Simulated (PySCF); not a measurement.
Gas-phase reaction: Ga2H6 + 3 O2 ⇌ 2 Ga(OH)3

Computed with PySCF and rigid-rotor harmonic-oscillator thermochemistry at 1 bar. † marks an energy on the PBE0/def2-TZVP geometry and frequencies; other levels use their own. CCSD(T) freezes the core. Open shells (unrestricted): O2 (multiplicity 3); the rest are closed-shell singlets. B3LYP is the form with VWN-RPA correlation. Ga: all electrons, no relativistic terms. Ga2H6, Ga(OH)3: computed as isolated molecules; such fragments, hydroxides, amides, oligomers or adducts are transient or little studied in the gas. CCSD(T) isn't extrapolated to the basis-set limit; its ΔH°(298 K) is -1490.6 kJ in def2-SVP and -1616.6 kJ in def2-TZVPP. The harmonic model lacks anharmonicity and excited electronic states, which grow with temperature; levels with a mode under 35 cm⁻¹ are left out.

ΔH° and ΔS° at 298 K: B3LYP/def2-TZVP† -1496 kJ, -279 J/K; CCSD(T)/def2-SVP† -1491 kJ, -279 J/K; CCSD(T)/def2-TZVPP† -1617 kJ, -279 J/K; M06-2X/def2-TZVP† -1663 kJ, -279 J/K; PBE/def2-SVP -1376 kJ, -275 J/K.

Question: With the heat capacities included, give log10 K (1 bar) at 500, 1200, 1400, 1600, 1800 K from B3LYP/def2-TZVP†, CCSD(T)/def2-SVP†, CCSD(T)/def2-TZVPP†, M06-2X/def2-TZVP†, PBE/def2-SVP.

Answer: 
```tsv
T (K)	B3LYP/def2-TZVP†	CCSD(T)/def2-SVP†	CCSD(T)/def2-TZVPP†	M06-2X/def2-TZVP†	PBE/def2-SVP
500	141.8	141.3	154.4	159.3	129.6
1200	51.2	50.9	56.4	58.4	46.1
1400	41.9	41.7	46.4	48.1	37.7
1600	35.0	34.8	38.9	40.4	31.3
1800	29.6	29.5	33.1	34.5	26.3
```
